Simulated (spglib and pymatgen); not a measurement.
```
CELL_PARAMETERS angstrom
      4.80485     0.00000     0.00000
      0.00000     4.80485     0.00000
      0.00000     0.00000     4.80485
ATOMIC_POSITIONS crystal
  Ho 0.50000 0.00000 0.00000
  Ho 0.00000 0.50000 0.00000
  Ho 0.00000 0.00000 0.50000
  In 0.50000 0.50000 0.50000
```

**Question.** Convert this structure to an XYZ file.

**Answer.** 
```xyz
4
Lattice="4.8049 0.0000 0.0000 0.0000 4.8049 0.0000 0.0000 0.0000 4.8049" Properties=species:S:1:pos:R:3 pbc="T T T"
Ho     2.4024     0.0000     0.0000
Ho     0.0000     2.4024     0.0000
Ho     0.0000     0.0000     2.4024
In     2.4024     2.4024     2.4024
```

Structure: Materials Project mp-863737, relaxed with DFT. By spglib and pymatgen, symprec 0.01 Å.
